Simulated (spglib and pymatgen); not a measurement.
Simulated powder pattern, Fe Kα, λ = 1.93735 Å (kinematic, ideal powder, no thermal factors, no anomalous dispersion; the 14 strongest lines at most, above 1 %, up to 2θ = 90°):

| 2θ (°) | I/Imax (%) |
|---|---|
| 20.36 | 33 |
| 28.17 | 7.7 |
| 37.40 | 70 |
| 40.83 | 100 |
| 42.96 | 83 |
| 53.93 | 53 |
| 58.25 | 9.7 |
| 59.56 | 52 |
| 69.80 | 44 |
| 76.58 | 7.0 |
| 79.78 | 18 |
| 83.40 | 3.7 |
| 84.52 | 41 |
| 89.98 | 6.1 |

Problem. Which structure gives this pattern?
A) EuGa3Cu, I-4m2 (No. 119), a = b = 4.2005 Å, c = 10.6319 Å, α = β = γ = 90.00°
B) Ba(AlGa)2, I4/mmm (No. 139), a = b = 4.5018 Å, c = 11.1213 Å, α = β = γ = 90.00°
C) EuGa3Pd, Cmcm (No. 63), a = 6.3898 Å, b = 10.3209 Å, c = 5.9172 Å, α = β = γ = 90.00°
D) Eu(AlGa)2, I4/mmm (No. 139), a = b = 4.2723 Å, c = 10.9612 Å, α = β = γ = 90.00°

Solution. D, Eu(AlGa)2, I4/mmm (No. 139), a = b = 4.2723 Å, c = 10.9612 Å, α = β = γ = 90.00°

Other candidates: EuGa3Pd, DFT-relaxed, Materials Project mp-1078429; Ba(AlGa)2, DFT-relaxed, Materials Project mp-1207061; EuGa3Cu, DFT-relaxed, Materials Project mp-1225152.

Structure: Materials Project mp-20867, relaxed with DFT. (spglib and pymatgen; tolerance 0.01 Å.)
